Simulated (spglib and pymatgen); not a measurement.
# Zn2InCuSe4: one structure

An unreduced description of a crystal follows.

```cif
data_CuInSe4Zn2
_chemical_formula_sum 'Cu1 In1 Se4 Zn2'
_space_group_name_H-M_alt 'P 1'
_space_group_IT_number 1
_cell_length_a 7.10355
_cell_length_b 5.80422
_cell_length_c 7.10355
_cell_angle_alpha 114.113
_cell_angle_beta 109.413
_cell_angle_gamma 114.113
loop_
_space_group_symop_operation_xyz
  'x, y, z'
loop_
_atom_site_label
_atom_site_type_symbol
_atom_site_fract_x
_atom_site_fract_y
_atom_site_fract_z
_atom_site_occupancy
Cu1 Cu 0.51565 0.40233 0.16399 1
In1 In 0.01565 0.40233 0.66399 1
Se1 Se 0.15172 0.93063 0.05622 1
Se2 Se 0.87958 0.40233 0.27176 1
Se3 Se 0.62342 0.87403 0.52792 1
Se4 Se 0.40788 0.40233 0.80006 1
Zn1 Zn 0.76565 0.90233 0.91399 1
Zn2 Zn 0.26565 0.90233 0.41399 1
```

### Question
Reduce this cell to its standard setting and name the space group.

### Answer
Tetragonal, point group -42m, Pearson symbol tI16; the primitive cell holds 8 atoms. Sites, in one of the equivalent choices of origin:

Space group I-42m (No. 121); a = b = 5.804 Å, c = 11.596 Å, α = β = γ = 90.00°

| atom | site | symmetry | x | y | z |
|---|---|---|---|---|---|
| Zn | 4d | -4.. | 0.0000 | 0.5000 | 0.2500 |
| In | 2b | -42m | 0.0000 | 0.0000 | 0.5000 |
| Cu | 2a | -42m | 0.0000 | 0.0000 | 0.0000 |
| Se | 8i | ..m | 0.2359 | 0.2359 | 0.1281 |

The structure is the DFT-relaxed one (GGA, GGA+U or r2SCAN) of Materials Project entry mp-1215816. Worked out with spglib and pymatgen to 0.01 Å.
